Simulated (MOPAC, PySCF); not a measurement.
[Ta(F)2(CH3)3], neutral singlet in the gas phase. 

Cartesian coordinates (Å):
```xyz
15

Ta     0.0043     0.0870    -0.0251
F      0.3274     1.5029     1.1832
F     -0.2868     0.6203    -1.8384
C      0.1290    -1.6071     1.3452
H     -0.0292    -2.6133     0.9086
H     -0.6285    -1.4610     2.1482
H      1.1342    -1.5971     1.8240
C     -2.0396    -0.6231    -0.1945
H     -2.0640    -1.5070    -0.8686
H     -2.6447     0.1816    -0.6671
H     -2.5010    -0.9079     0.7714
C      1.7384    -0.8986    -0.8808
H      1.4025    -1.7644    -1.4922
H      2.4659    -1.2634    -0.1293
H      2.2433    -0.1774    -1.5604
```
Charge 0, spin multiplicity 1.

All levels are single points at this geometry (PBE-D3(BJ)/def2-SVP); Pople sets use spherical d functions. Orbital energies aren't observables, and empty levels follow the basis.

B3LYP/LANL2DZ in PySCF gives HOMO (eV) = -7.85.

### Question
Estimate the HOMO (eV) from each of these levels: TPSSh-D3(BJ)/def2-TZVP in PySCF; B3LYP/6-311+G** (LANL2DZ on Ta) in PySCF; M06-2X/6-31G* (LANL2DZ on Ta) in PySCF; SVWN5/6-31G* (LANL2DZ on Ta) in PySCF; PM6 in MOPAC.

### Answer

```csv
level,HOMO (eV)
TPSSh-D3(BJ)/def2-TZVP in PySCF,-7.18
B3LYP/6-311+G** (LANL2DZ on Ta) in PySCF,-7.93
M06-2X/6-31G* (LANL2DZ on Ta) in PySCF,-9.13
SVWN5/6-31G* (LANL2DZ on Ta) in PySCF,-6.55
PM6 in MOPAC,-8.32
```
